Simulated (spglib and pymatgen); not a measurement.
Total pair distribution g(r) of the ideal crystal, all pairs weighted alike, broadened by a Gaussian of σ = 0.08 Å:

```
r (Å) | g(r)
      2.3 |  0.00
      2.4 | # 0.18
      2.5 | ############# 1.91
      2.6 | ############################## 4.40
      2.7 | ############### 2.21
      2.8 | ## 0.24
      2.9 |  0.01
      3.0 | # 0.14
      3.1 | ###### 0.92
      3.2 | ######### 1.30
      3.3 | ######### 1.36
      3.4 | ########################### 3.94
      3.5 | ####################### 3.43
      3.6 | ##### 0.68
      3.7 |  0.03
      3.8 |  0.07
      3.9 | ## 0.31
      4.0 | #### 0.54
      4.1 | ##### 0.77
      4.2 | #### 0.60
      4.3 | ## 0.28
      4.4 | ######### 1.35
      4.5 | ################### 2.85
      4.6 | ########## 1.46
      4.7 | # 0.19
      4.8 |  0.01
      4.9 |  0.00
      5.0 | # 0.16
      5.1 | ######### 1.39
      5.2 | ################## 2.64
      5.3 | ######## 1.17
      5.4 | # 0.15
      5.5 | # 0.21
      5.6 | ######## 1.21
      5.7 | ########## 1.52
      5.8 | ### 0.46
      5.9 | ### 0.45
      6.0 | ####### 1.07
```

Pick the candidate that matches the pair distribution.
(A) SrInAu5, I-4m2 (No. 119), a = b = 7.2793 Å, c = 5.4967 Å, α = β = γ = 90.00°
(B) Sr(AlGe)2, P-3m1 (No. 164), a = b = 4.2280 Å, c = 7.4707 Å, α = β = 90.00°, γ = 120.00°
(C) Sr(AlS2)2, Cccm (No. 66), a = 5.9309 Å, b = 10.5462 Å, c = 10.5869 Å, α = β = γ = 90.00°
(D) Sr(AlAu)2, P4/nmm, origin choice 1 (No. 129), a = b = 4.4878 Å, c = 10.5394 Å, α = β = γ = 90.00°

D, Sr(AlAu)2, P4/nmm, origin choice 1 (No. 129), a = b = 4.4878 Å, c = 10.5394 Å, α = β = γ = 90.00°

Other candidates: Sr(AlS2)2, DFT-relaxed, Materials Project mp-1104378; SrInAu5, DFT-relaxed, Materials Project mp-1218230; Sr(AlGe)2, DFT-relaxed, Materials Project mp-1070483.

Coordinates from mp-1079278 of the Materials Project (computed, not measured). (spglib and pymatgen; tolerance 0.01 Å.)
